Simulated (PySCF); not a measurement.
Gas-phase reaction: 2 GaH + GaCl3 + 2 H2 ⇌ 3 GaH2Cl

Method: PySCF energies (xtb for GFN2) plus ideal-gas RRHO corrections (1 bar). † marks an energy on the PBE0/def2-TZVP geometry and frequencies; other levels use their own. MP2 and CCSD(T) freeze the core. All species are closed-shell singlets. Ga: all electrons, no relativistic terms. GaH, GaH2Cl: computed as isolated molecules; such fragments, hydroxides, amides, oligomers or adducts are transient or little studied in the gas. MP2 isn't extrapolated to the basis-set limit; its ΔH°(298 K) is -223.6 kJ in def2-SVP and -225.0 kJ in def2-TZVPP. CCSD(T) isn't extrapolated to the basis-set limit; its ΔH°(298 K) is -195.0 kJ in def2-SVP and -204.7 kJ in def2-TZVPP. The harmonic model lacks anharmonicity and excited electronic states, which grow with temperature; levels with a mode under 35 cm⁻¹ are left out.

```json
[
 {"level": "CCSD(T)/def2-TZVPP†", "ΔE electronic, kJ": "-219", "ΔH°(298 K), kJ": "-205", "ΔS°(298 K), J/K": "-193", "ΔG°(800 K), kJ": "-45"},
 {"level": "GFN2-xTB", "ΔE electronic, kJ": "-160", "ΔH°(298 K), kJ": "-147", "ΔS°(298 K), J/K": "-197", "ΔG°(800 K), kJ": "16"},
 {"level": "HF/def2-TZVP†", "ΔE electronic, kJ": "-208", "ΔH°(298 K), kJ": "-193", "ΔS°(298 K), J/K": "-193", "ΔG°(800 K), kJ": "-33"},
 {"level": "M06-2X/def2-TZVP†", "ΔE electronic, kJ": "-191", "ΔH°(298 K), kJ": "-176", "ΔS°(298 K), J/K": "-193", "ΔG°(800 K), kJ": "-16"},
 {"level": "MP2/def2-SVP†", "ΔE electronic, kJ": "-238", "ΔH°(298 K), kJ": "-224", "ΔS°(298 K), J/K": "-193", "ΔG°(800 K), kJ": "-63"},
 {"level": "MP2/def2-TZVPP†", "ΔE electronic, kJ": "-240", "ΔH°(298 K), kJ": "-225", "ΔS°(298 K), J/K": "-193", "ΔG°(800 K), kJ": "-65"},
 {"level": "PBE/def2-TZVP†", "ΔE electronic, kJ": "-202", "ΔH°(298 K), kJ": "-188", "ΔS°(298 K), J/K": "-193", "ΔG°(800 K), kJ": "-27"},
 {"level": "PBE0/def2-QZVP†", "ΔE electronic, kJ": "-229", "ΔH°(298 K), kJ": "-214", "ΔS°(298 K), J/K": "-193", "ΔG°(800 K), kJ": "-54"},
 {"level": "PBE0/def2-TZVP", "ΔE electronic, kJ": "-225", "ΔH°(298 K), kJ": "-210", "ΔS°(298 K), J/K": "-193", "ΔG°(800 K), kJ": "-50"},
 {"level": "LDA/def2-TZVP†", "ΔE electronic, kJ": "-276", "ΔH°(298 K), kJ": "-261", "ΔS°(298 K), J/K": "-193", "ΔG°(800 K), kJ": "-101"},
 {"level": "ωB97M-V/def2-TZVP†", "ΔE electronic, kJ": "-208", "ΔH°(298 K), kJ": "-193", "ΔS°(298 K), J/K": "-193", "ΔG°(800 K), kJ": "-33"}
]
```
ΔH° is lowest at LDA/def2-TZVP† and highest at GFN2-xTB. No reference value is set beside these.
